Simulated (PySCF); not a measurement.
Computed with PBE-D3(BJ)/def2-TZVP // B3LYP-D3(BJ)/def2-TZVP run with PySCF. All species are isolated molecules in the gas phase. One relaxed conformer stands for a flexible species; it need not be the lowest. Excitations are Tamm–Dancoff values on a coarser integration grid. The basis has no diffuse functions, so Rydberg states are missing or too high.

Reference species (SMILES): `OC1=COC1` (H–O–C–C torsion 0°) (neutral, multiplicity 1).

```
Item                       Value
----------------------  --------
S1 excitation (TDA)      4.39 eV
S1 oscillator strength     0.001
LUMO                    -0.25 eV
T1 excitation (TDA)      3.88 eV
```

After one change: the S1 excitation (TDA) decreases by 0.85 eV; the S1 oscillator strength hardly moves; the LUMO falls by 1.16 eV; the T1 excitation (TDA) falls by 1.16 eV.

Task: Name the change that produced these shifts. The new species is one of these.
(A) `OC1(O)C=C1` (H–O–C–O torsion -53°, O–C–O–H torsion -53°)
(B) `OCC1=CO1`
(C) `O/C=C1/CO1` (H–O–C–C torsion 0°)
(D) `C=CC(=O)O` (C–C–C–O torsion 180°, O–C–O–H torsion 0°)

Result: B, `OCC1=CO1`
